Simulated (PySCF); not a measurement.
A run for PySCF: D3(BJ) and D4 dispersion corrections on C5H12 (SMILES CCCCC).

```python
from pyscf import gto
from pyscf.dispersion import dftd3, dftd4

mol = gto.M(
    atom='''
    C    -2.54540161   -0.31023441   -0.01637022
    C    -1.12534921   -0.63638006   -0.47014482
    C    -0.06256467    0.19854439    0.23958770
    C     1.36292117   -0.11869832   -0.20501721
    C     2.41525869    0.72406770    0.50994177
    H    -2.66572231   -0.48840715    1.05506926
    H    -2.78631139    0.73894890   -0.20448921
    H    -3.28390574   -0.92021614   -0.54006200
    H    -1.04125488   -0.48131455   -1.55090704
    H    -0.92091464   -1.69855843   -0.29941180
    H    -0.26573267    1.26219005    0.06916563
    H    -0.14591907    0.04509502    1.32179317
    H     1.44419711    0.03367039   -1.28638048
    H     1.56496570   -1.18103823   -0.03246454
    H     2.37648060    0.56645252    1.59061835
    H     2.25541706    1.78951126    0.32692488
    H     3.42383588    0.47636705    0.17357894
    ''',
    basis='def2-svp',
    charge=0, spin=0, verbose=0, max_memory=1800)
d3, d4 = {}, {}
for xc in ['hf', 'pbe', 'blyp', 'revpbe', 'tpss', 'r2scan', 'b3lyp', 'pbe0', 'bhlyp', 'camb3lyp', 'b2plyp']:
    d3[xc] = float(dftd3.DFTD3Dispersion(mol, xc=xc, version='d3bj', atm=False).get_dispersion()['energy'])
    print(f'D3(BJ) {xc:10s} {d3[xc]:14.8f} Eh')
for xc in ['hf', 'pbe', 'blyp', 'revpbe', 'tpss', 'r2scan', 'b3lyp', 'pbe0', 'bhlyp', 'camb3lyp', 'b2plyp']:
    d4[xc] = float(dftd4.DFTD4Dispersion(mol, xc={'camb3lyp': 'cam-b3lyp'}.get(xc, xc), atm=True).get_dispersion()['energy'])
    print(f'D4     {xc:10s} {d4[xc]:14.8f} Eh')
```

The log:

```
D3(BJ) hf            -0.08891160 Eh
D3(BJ) pbe           -0.01181368 Eh
D3(BJ) blyp          -0.02386233 Eh
D3(BJ) revpbe        -0.03067823 Eh
D3(BJ) tpss          -0.01445904 Eh
D3(BJ) r2scan        -0.00337052 Eh
D3(BJ) b3lyp         -0.01934236 Eh
D3(BJ) pbe0          -0.00987953 Eh
D3(BJ) bhlyp         -0.01444969 Eh
D3(BJ) camb3lyp      -0.00840258 Eh
D3(BJ) b2plyp        -0.00855572 Eh
D4     hf            -0.04034292 Eh
D4     pbe           -0.01050815 Eh
D4     blyp          -0.02352203 Eh
D4     revpbe        -0.03748497 Eh
D4     tpss          -0.01418840 Eh
D4     r2scan        -0.00281356 Eh
D4     b3lyp         -0.01656100 Eh
D4     pbe0          -0.00878660 Eh
D4     bhlyp         -0.01109760 Eh
D4     camb3lyp      -0.00869696 Eh
D4     b2plyp        -0.00734097 Eh
```

The run finished.

Cost: around 0.010 core-seconds (rough).
